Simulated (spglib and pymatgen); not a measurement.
```cif
data_B12Nb8
_chemical_formula_sum 'Nb8 B12'
_space_group_name_H-M_alt 'Cmcm'
_space_group_IT_number 63
_space_group_name_Hall '-C 2c 2'
_cell_length_a 3.32186
_cell_length_b 19.58249
_cell_length_c 3.13796
_cell_angle_alpha 90.000
_cell_angle_beta 90.000
_cell_angle_gamma 90.000
loop_
_atom_site_label
_atom_site_type_symbol
_atom_site_symmetry_multiplicity
_atom_site_Wyckoff_symbol
_atom_site_fract_x
_atom_site_fract_y
_atom_site_fract_z
_atom_site_occupancy
Nb1 Nb 4 c 0.00000 0.56892 0.25000 1
Nb2 Nb 4 c 0.00000 0.29762 0.25000 1
B1 B 4 c 0.00000 0.02291 0.75000 1
B2 B 4 c 0.00000 0.11566 0.75000 1
B3 B 4 c 0.00000 0.16493 0.25000 1
```

How many optical modes are there at Γ, of which symmetry, and which show in IR and Raman spectra?

Point group mmm, 10 atoms in the primitive cell, 30 modes. Γ = 5Ag + 5B1g + 5B3g + 5B1u + 5B2u + 5B3u. Acoustic: B1u + B2u + B3u. IR active: 4B1u + 4B2u + 4B3u. Raman active: 5Ag + 5B1g + 5B3g. Silent: none. (Labels as in phonopy's character tables, standard setting.)

The structure is the DFT-relaxed one (GGA, GGA+U or r2SCAN) of Materials Project entry mp-1080021. By spglib and pymatgen, symprec 0.01 Å.
